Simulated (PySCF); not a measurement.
C₆H₁₁N₂, charge -1, multiplicity 1. Atoms are numbered in the order given.

```xyz
19

C      0.7432    -1.5023    -1.2630
C     -0.0625    -1.1450     0.0000
C      0.7432    -1.5023     1.2630
C     -1.3798    -1.9370     0.0000
N     -0.4377     0.2780     0.0000
C      0.4709     1.1725     0.0000
C      0.3011     2.6764     0.0000
N     -0.7542     3.3394     0.0000
H      0.9518    -2.5833    -1.3072
H      1.7009    -0.9648    -1.2808
H      0.1749    -1.2163    -2.1590
H      0.9518    -2.5833     1.3072
H      1.7009    -0.9648     1.2808
H      0.1749    -1.2163     2.1590
H     -1.9715    -1.6708    -0.8864
H     -1.2007    -3.0243     0.0000
H     -1.9715    -1.6708     0.8864
H      1.5554     0.8829     0.0000
H      1.3796     3.1170     0.0000
```
Charge -1, spin multiplicity 1.

Coordinates come from a B3LYP-D3(BJ)/def2-SVPD optimisation. The multiplicity is an assumed one; other spin states were not compared. The isomer is the one that the SMILES or the coordinates give; other isomers of the formula were not compared. One conformer was computed; it need not be the lowest.

Level of theory: PBE/def2-SVPD (PySCF).

Mulliken values depend strongly on the basis, most of all with diffuse functions as here. Atomic charges (e):

| atom | IAO | Mulliken |
|---|---|---|
| C1 | -0.42 | 1.06 |
| C2 | 0.15 | -4.09 |
| C3 | -0.42 | 1.06 |
| C4 | -0.41 | 1.17 |
| N5 | -0.31 | -0.31 |
| C6 | -0.02 | -0.10 |
| C7 | -0.06 | -0.22 |
| N8 | -0.62 | -0.47 |
| H9 | 0.11 | 0.12 |
| H10 | 0.13 | 0.03 |
| H11 | 0.13 | 0.06 |
| H12 | 0.11 | 0.12 |
| H13 | 0.13 | 0.03 |
| H14 | 0.13 | 0.06 |
| H15 | 0.14 | 0.05 |
| H16 | 0.11 | 0.18 |
| H17 | 0.14 | 0.05 |
| H18 | 0.03 | -0.11 |
| H19 | -0.06 | 0.33 |
